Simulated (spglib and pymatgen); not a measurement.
Space group I4/mmm (No. 139); a = b = 5.6279 Å, c = 8.9311 Å, α = β = γ = 90.00°

```tsv
atom	site	symmetry	x	y	z
Ba	4d	-4m2	0.0000	0.5000	0.2500
Cu	2a	4/mmm	0.0000	0.0000	0.0000
W	2b	4/mmm	0.0000	0.0000	0.5000
O	8h	m.2m	0.2531	0.2531	0.0000
O	4e	4mm	0.0000	0.0000	0.2818
```

Problem. Do the factor-group analysis of the Γ-point phonons.

Solution. Point group 4/mmm, 10 atoms in the primitive cell, 30 modes. Γ = 2A1g + A2g + 2B1g + B2g + 3Eg + 5A2u + B1u + 6Eu. Acoustic: A2u + Eu. IR active: 4A2u + 5Eu. Raman active: 2A1g + 2B1g + B2g + 3Eg. Silent: A2g + B1u. (Labels as in phonopy's character tables, standard setting.)

The structure is the DFT-relaxed one (GGA, GGA+U or r2SCAN) of Materials Project entry mp-551613. Analysis: spglib and pymatgen, 0.01 Å.
